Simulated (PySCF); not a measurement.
Gas-phase reaction: Ga2H6 + N2 ⇌ 2 GaNH2 + 2 H

Energies from PySCF, thermal terms from the rigid-rotor harmonic-oscillator model, ideal gas at 1 bar. † marks an energy on the PBE0/def2-TZVP geometry and frequencies; other levels use their own. MP2 and CCSD(T) freeze the core. 6-31G* has spherical d functions here. Open shells (unrestricted): H (multiplicity 2); the rest are closed-shell singlets. Ga: all electrons, no relativistic terms. Ga2H6, GaNH2: computed as isolated molecules; such fragments, hydroxides, amides, oligomers or adducts are transient or little studied in the gas. MP2 isn't extrapolated to the basis-set limit; its ΔH°(298 K) is 479.6 kJ in def2-SVP and 462.9 kJ in def2-TZVPP. CCSD(T) isn't extrapolated to the basis-set limit; its ΔH°(298 K) is 492.7 kJ in def2-SVP and 487.6 kJ in def2-TZVPP. The harmonic model lacks anharmonicity and excited electronic states, which grow with temperature; levels with a mode under 35 cm⁻¹ are left out.

ΔH° and ΔS° at 298 K: BLYP/def2-TZVP† 400 kJ, 244 J/K; CCSD(T)/def2-SVP† 493 kJ, 244 J/K; HF/6-31G* 405 kJ, 241 J/K; M06-2X/def2-TZVP† 428 kJ, 244 J/K; MP2/def2-SVP† 480 kJ, 244 J/K.

Task: With the heat capacities included, give log10 K (1 bar) at 800, 1000, 1400, 1600, 2500 K from BLYP/def2-TZVP†, CCSD(T)/def2-SVP†, HF/6-31G*, M06-2X/def2-TZVP†, MP2/def2-SVP†.

Result: 
```csv
T (K),BLYP/def2-TZVP†,CCSD(T)/def2-SVP†,HF/6-31G*,M06-2X/def2-TZVP†,MP2/def2-SVP†
800,-13.1,-19.1,-13.6,-14.9,-18.3
1000,-7.8,-12.7,-8.2,-9.3,-12.0
1400,-1.9,-5.3,-2.2,-2.9,-4.8
1600,0.0,-3.0,-0.4,-0.9,-2.6
2500,4.5,2.6,4.2,3.9,2.9
```
